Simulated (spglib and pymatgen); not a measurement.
This cell was written in a non-standard basis with a shifted origin.

```xyz
32
Lattice="-1.6719 11.0592 7.8238 -4.5898 5.3237 -1.7841 -13.1738 -4.0018 -7.5281" Properties=species:S:1:pos:R:3 pbc="T T T"
Dy    -6.8046     8.9600     3.8276
Dy    -7.0436     1.3572    -3.5056
Dy   -14.4367     4.9047    -3.3780
Dy    -7.6860     6.6623     0.4816
Dy    -5.7752     3.2060    -0.0090
Dy   -12.5853     1.4107    -3.8281
Dy   -13.2277     6.7159     0.1590
Dy   -13.4073    -0.8494    -7.2147
S    -15.3227     8.0271    -1.1623
S    -12.5702     3.9875    -5.3294
S    -12.6384     6.9914    -2.6385
S    -12.4417     9.3972    -0.1147
S     -4.1279     9.6353     4.5437
S     -9.2883     8.9418     0.7822
S     -6.6387    11.5489     2.6398
S     -9.7921    12.0043     1.7429
S     -6.0676     8.9605     1.0723
S    -10.3627     5.9871    -0.2345
S    -15.9618     4.2085    -5.6476
S     -9.8521     1.8336    -3.3449
S     -7.4811     4.7637    -1.5957
S    -12.3418     3.5934    -2.0566
S     -6.4420    13.9547     5.1636
S     -9.9275     5.1232    -3.7031
S    -14.6206     1.6766    -7.1793
S     -2.9667     2.7296    -0.1697
S     -4.8384     5.8994     0.0307
S    -13.0128    11.9856     1.4528
Zr   -11.2960    10.0262     2.1498
Zr    -3.1946     5.5962     2.1594
Zr    -4.7457    11.9552     5.7934
Zr    -9.7450     3.6672    -1.4842
```

### Question
What is the symmetry of this crystal? Give space group, standard cell and sites.

### Answer
Orthorhombic, point group mmm, Pearson symbol oP32; the primitive cell holds 32 atoms. Sites, in one of the equivalent choices of origin:

Space group Pnma (No. 62); a = 11.5638 Å, b = 7.7410 Å, c = 7.2520 Å, α = 90.00°, β = 90.00°, γ = 90.00°

```csv
atom,site,symmetry,x,y,z
Dy,8d,1,0.1791,0.0026,0.9789
Zr,4c,.m.,0.0063,0.7500,0.4221
S,8d,1,0.0947,0.0370,0.3393
S,4c,.m.,0.3179,0.2500,0.1685
S,4c,.m.,0.0028,0.7500,0.0503
S,4c,.m.,0.2084,0.2500,0.6910
```

The structure is the DFT-relaxed one (GGA, GGA+U or r2SCAN) of Materials Project entry mp-1199023. (spglib and pymatgen; tolerance 0.01 Å.)
